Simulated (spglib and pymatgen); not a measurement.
**Tm$_{2}$Fe$_{12}$P$_{7}$ structure problem**

A powder of Tm2Fe12P7 is hexagonal.

Simulated powder pattern, Fe Kα, λ = 1.93735 Å (kinematic, ideal powder, no thermal factors, no anomalous dispersion; the 18 strongest lines at most, above 1 %, up to 2θ = 90°):

| 2θ (°) | I/Imax (%) |
|---|---|
| 14.07 | 7.0 |
| 24.50 | 8.4 |
| 34.57 | 17 |
| 37.82 | 12 |
| 42.83 | 8.5 |
| 43.12 | 11 |
| 49.95 | 100 |
| 50.21 | 15 |
| 52.41 | 11 |
| 54.31 | 7.7 |
| 58.67 | 7.3 |
| 62.39 | 14 |
| 65.56 | 16 |
| 68.29 | 17 |
| 73.54 | 9.9 |
| 84.07 | 6.6 |
| 86.92 | 6.7 |
| 89.23 | 10 |

**Question.** What lattice and cell parameters give these lines?

**Answer.** Centring P, a = b = 9.1324 Å, c = 3.5783 Å, α = β = 90.00°, γ = 120.00°. Lines: 14.07° (1 0 -1 0), 24.50° (1 1 -2 0), 34.57° (1 0 -1 1), 37.82° (1 2 -3 0)+(2 1 -3 0), 42.83° (2 0 -2 1), 43.12° (3 0 -3 0), 49.95° (1 2 -3 1)+(2 1 -3 1), 50.21° (2 2 -4 0), 52.41° (3 1 -4 0)+(1 3 -4 0), 54.31° (3 0 -3 1), 58.67° (4 0 -4 0), 62.39° (1 3 -4 1)+(3 1 -4 1), 65.56° (0002), 68.29° (4 1 -5 0)+(1 4 -5 0), 73.54° (2 3 -5 1)+(3 2 -5 1), 84.07° (5 0 -5 1), 86.92° (2 2 -4 2), 89.23° (4 2 -6 1)+(2 4 -6 1). The structure behind the pattern has space group P-6 (No. 174); the lines alone need not fix it.

The structure is the DFT-relaxed one (GGA, GGA+U or r2SCAN) of Materials Project entry mp-1190707. By spglib and pymatgen, symprec 0.01 Å.
